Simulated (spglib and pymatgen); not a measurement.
```
CELL_PARAMETERS angstrom
      4.28011     0.00000     0.00000
     -2.14006     3.70668     0.00000
      0.00000     0.00000     8.66232
ATOMIC_POSITIONS crystal
  Eu 0.00000 0.00000 0.50000
  Eu 0.00000 0.00000 0.00000
  Zn 0.66667 0.33333 0.75000
  Zn 0.33333 0.66667 0.25000
  Ge 0.66667 0.33333 0.25000
  Ge 0.33333 0.66667 0.75000
```

Problem. Compute the reciprocal basis b1, b2, b3 (a_i·b_j = 2π δ_ij).

Solution. rows in 1/Å:
```
1.4680  0.8475  0.0000
0.0000  1.6951  0.0000
0.0000  0.0000  0.7253
```

Zone volume 1.805 Å⁻³.

Problem. How many irreducible k-points remain of a Γ-centred 12×12×4 mesh, with time reversal?

Solution. 57 of 576.

Coordinates from mp-9873 of the Materials Project (computed, not measured). Analysis: spglib and pymatgen, 0.01 Å.
